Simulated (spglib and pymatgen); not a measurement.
Space group Pna2₁ (No. 33); a = 7.2102 Å, b = 8.5118 Å, c = 7.0847 Å, α = 90.00°, β = 90.00°, γ = 90.00°

```json
[
 {"atom": "Cu", "site": "4a", "symmetry": "1", "x": "0.0814", "y": "0.3603", "z": "0.2961"},
 {"atom": "Hg", "site": "4a", "symmetry": "1", "x": "0.0320", "y": "0.9518", "z": "0.1846"},
 {"atom": "S", "site": "4a", "symmetry": "1", "x": "0.3870", "y": "0.3408", "z": "0.3756"},
 {"atom": "I", "site": "4a", "symmetry": "1", "x": "0.0861", "y": "0.3777", "z": "0.9101"}
]
```

### Question
Generate every atomic position in the conventional cell.

### Answer
16 atoms, in fractional coordinates:

```
atom       x       y       z
----  ------  ------  ------
Cu    0.0814  0.3603  0.2961
Cu    0.4186  0.8603  0.7961
Cu    0.5814  0.1397  0.2961
Cu    0.9186  0.6397  0.7961
Hg    0.0320  0.9518  0.1846
Hg    0.4680  0.4518  0.6846
Hg    0.5320  0.5482  0.1846
Hg    0.9680  0.0482  0.6846
S     0.1130  0.8408  0.8756
S     0.3870  0.3408  0.3756
S     0.6130  0.6592  0.8756
S     0.8870  0.1592  0.3756
I     0.0861  0.3777  0.9101
I     0.4139  0.8777  0.4101
I     0.5861  0.1223  0.9101
I     0.9139  0.6223  0.4101
```

Structure: Materials Project mp-542426, relaxed with DFT. Worked out with spglib and pymatgen to 0.01 Å.
